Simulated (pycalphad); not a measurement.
## Phase fractions of Mg-1.05Cu-15.68Cr (at.%)

CALPHAD calculation (pycalphad, COST 507 light-alloy database (1999)), 1 atm. No gas phase is included, though pure Mg would boil below 1650 K. The database dates from 1999; later assessments differ in places, in temperatures and in the compounds included. The system is extrapolated from its subsystems; higher-order compounds may be missing. Phase fractions are per mole of atoms. Kinetics are ignored, which matters at the lower temperatures.

```tsv
T (K)	liquid	bcc	hcp	CUMG2
1650	0.845	0.155	-	-
1600	0.844	0.156	-	-
1550	0.844	0.156	-	-
1500	0.844	0.156	-	-
1450	0.844	0.156	-	-
1400	0.844	0.156	-	-
1350	0.843	0.157	-	-
1300	0.843	0.157	-	-
1250	0.843	0.157	-	-
1200	0.843	0.157	-	-
1150	0.843	0.157	-	-
1100	0.843	0.157	-	-
1050	0.843	0.157	-	-
1000	0.843	0.157	-	-
950	0.843	0.157	-	-
900	0.386	0.157	0.457	-
850	0.127	0.157	0.716	-
800	0.079	0.157	0.764	-
750	-	0.157	0.813	0.030
700	-	0.157	0.812	0.031
650	-	0.157	0.812	0.031
600	-	0.157	0.812	0.031
550	-	0.157	0.812	0.031
500	-	0.157	0.812	0.031
450	-	0.157	0.812	0.031
400	-	0.157	0.812	0.031
350	-	0.157	0.812	0.031
```

Database names, with the compositions (at.%) that they take in these runs: CUMG2: Mg 67 Cu 33.
